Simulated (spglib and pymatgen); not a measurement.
**Lu₂Cr₂C₃ in C2/m**

```cif
data_C6Cr4Lu4
_chemical_formula_sum 'Lu4 Cr4 C6'
_space_group_name_H-M_alt 'C2/m'
_space_group_IT_number 12
_space_group_name_Hall '-C 2y'
_cell_length_a 10.38712
_cell_length_b 3.29986
_cell_length_c 5.39202
_cell_angle_alpha 90.000
_cell_angle_beta 106.327
_cell_angle_gamma 90.000
loop_
_atom_site_label
_atom_site_type_symbol
_atom_site_symmetry_multiplicity
_atom_site_Wyckoff_symbol
_atom_site_fract_x
_atom_site_fract_y
_atom_site_fract_z
_atom_site_occupancy
Lu1 Lu 4 i 0.10810 0.50000 0.31502 1
Cr1 Cr 4 i 0.34537 0.50000 0.11829 1
C1 C 4 i 0.28204 0.00000 0.23625 1
C2 C 2 a 0.00000 0.00000 0.00000 1
```

How many optical modes are there at Γ, of which symmetry, and which show in IR and Raman spectra?

Point group 2/m, 7 atoms in the primitive cell, 21 modes. Γ = 6Ag + 3Bg + 4Au + 8Bu. Acoustic: Au + 2Bu. IR active: 3Au + 6Bu. Raman active: 6Ag + 3Bg. Silent: none. (Labels as in phonopy's character tables, standard setting.)

The structure is the DFT-relaxed one (GGA, GGA+U or r2SCAN) of Materials Project entry mp-1025175. (spglib and pymatgen; tolerance 0.01 Å.)
